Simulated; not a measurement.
**Parameter sweep on InN (P6_3mc, 4 atoms in the cell)**

```
InN
1.0
    3.50872     0.00000     0.00000
   -1.75436     3.03864     0.00000
    0.00000     0.00000     5.66492
In N
2 2
Direct
  0.66667   0.33333   0.50048
  0.33333   0.66667   0.00048
  0.66667   0.33333   0.87952
  0.33333   0.66667   0.37952
```

Base run A: PBE, PAW files run with an electronic-structure code, self-consistent single point.

Its settings: basis.ecutwfc = 420 eV; kpoints.mp_grid.grid = 7 7 4; hamiltonian.xc = pbe; hamiltonian.pseudopotentials = {kind: paw} (an earlier, softer set of the program's PAW files); scf.occupations.method = cold; scf.occupations.width = 0.2 eV.

The starting cell comes from a database of computed structures (which also holds hypothetical and non-ambient phases and stackings), without a prior relaxation at this level. Its lattice was rescaled by a random factor within 2.5 % of one. In the base run, with a pressure of about 9 GPa the cell is away from its equilibrium volume at this level. The program's pressure includes its estimate of the finite-basis (Pulay) stress. The run gives no clean gap (levels at the Fermi energy touch, overlap or are partly filled at this smearing), which alone does not show that the compound is a metal.

A dash stands where there is no value to compare (another energy zero or no entropy term, no result, no spin, no clean gap, or a mesh too coarse for one). 

Run A gave: pressure (GPa) 8.77; largest force (eV/Å) 0.000.

Runs:
- B: hamiltonian.dispersion: default → d3bj [PBE-D3BJ]
- C: hamiltonian.xc: pbe → revpbe; hamiltonian.dispersion: default → d3bj [revPBE-D3BJ]
- D: hamiltonian.dispersion: default → d3bjatm [PBE-D3BJ-ATM]
- E: hamiltonian.xc: pbe → pbesol; hamiltonian.dispersion: default → d3bjatm [PBEsol-D3BJ-ATM]
- F: hamiltonian.dispersion: default → d4 [PBE-D4]

Task: What does run E change against A?

Result: The pressure goes from 8.77 to 1.20 GPa and the largest force moves little (0.000 to 0.001 eV/Å).

Task: What does run D change against A?

Result: The pressure goes from 8.77 to 6.16 GPa and the largest force moves little (0.000 to 0.002 eV/Å).

Task: What does run B change against A?

Result: The pressure goes from 8.77 to 5.83 GPa and the largest force hardly changes (0.000 to 0.002 eV/Å).

```csv
run,pressure (GPa),largest force (eV/Å),dispersion energy (eV/atom)
A,8.77,0.000,–
B,5.83,0.002,-0.265
C,5.53,0.003,-0.497
D,6.16,0.002,-0.249
E,1.20,0.001,-0.234
F,5.17,0.002,-0.316
```

Keys are those of the program.
